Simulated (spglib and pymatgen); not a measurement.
Space group P6₃/mmc (No. 194); a = b = 7.472 Å, c = 5.847 Å, α = β = 90.00°, γ = 120.00°

```csv
atom,site,symmetry,x,y,z
Pm,6h,mm2,0.1666,0.3332,0.2500
Nd,2d,-6m2,0.6667,0.3333,0.2500
```

Which lines does a powder of this crystal give with Cu Kα1 radiation (λ = 1.54056 Å)?

Simulated powder pattern, Cu Kα1, λ = 1.54056 Å (kinematic, ideal powder, no thermal factors, no anomalous dispersion; the 30 strongest lines at most, above 1 %, up to 2θ = 90°):

```json
[
 {"2θ (°)": "27.55", "d (Å)": "3.235", "I/Imax (%)": "24", "hkl": "(2 0 -2 0)"},
 {"2θ (°)": "30.56", "d (Å)": "2.923", "I/Imax (%)": "24", "hkl": "(0002)"},
 {"2θ (°)": "31.58", "d (Å)": "2.831", "I/Imax (%)": "100", "hkl": "(2 0 -2 1)"},
 {"2θ (°)": "41.60", "d (Å)": "2.169", "I/Imax (%)": "16", "hkl": "(2 0 -2 2)"},
 {"2θ (°)": "48.71", "d (Å)": "1.868", "I/Imax (%)": "20", "hkl": "(2 2 -4 0)"},
 {"2θ (°)": "54.96", "d (Å)": "1.669", "I/Imax (%)": "21", "hkl": "(2 0 -2 3)"},
 {"2θ (°)": "56.87", "d (Å)": "1.618", "I/Imax (%)": "3.1", "hkl": "(4 0 -4 0)"},
 {"2θ (°)": "58.60", "d (Å)": "1.574", "I/Imax (%)": "23", "hkl": "(2 2 -4 2)"},
 {"2θ (°)": "59.22", "d (Å)": "1.559", "I/Imax (%)": "16", "hkl": "(4 0 -4 1)"},
 {"2θ (°)": "63.60", "d (Å)": "1.462", "I/Imax (%)": "2.9", "hkl": "(0004)"},
 {"2θ (°)": "65.94", "d (Å)": "1.415", "I/Imax (%)": "3.9", "hkl": "(4 0 -4 2)"},
 {"2θ (°)": "70.66", "d (Å)": "1.332", "I/Imax (%)": "3.2", "hkl": "(2 0 -2 4)"},
 {"2θ (°)": "76.46", "d (Å)": "1.245", "I/Imax (%)": "7.8", "hkl": "(4 0 -4 3)"},
 {"2θ (°)": "78.09", "d (Å)": "1.223", "I/Imax (%)": "2.5", "hkl": "(4 2 -6 0)"},
 {"2θ (°)": "80.11", "d (Å)": "1.197", "I/Imax (%)": "14", "hkl": "(4 2 -6 1)"},
 {"2θ (°)": "84.00", "d (Å)": "1.151", "I/Imax (%)": "8.3", "hkl": "(2 2 -4 4)"},
 {"2θ (°)": "86.13", "d (Å)": "1.128", "I/Imax (%)": "3.9", "hkl": "(4 2 -6 2)"},
 {"2θ (°)": "88.93", "d (Å)": "1.100", "I/Imax (%)": "5.5", "hkl": "(2 0 -2 5)"}
]
```

Coordinates from mp-1186527 of the Materials Project (computed, not measured). (spglib and pymatgen; tolerance 0.01 Å.)
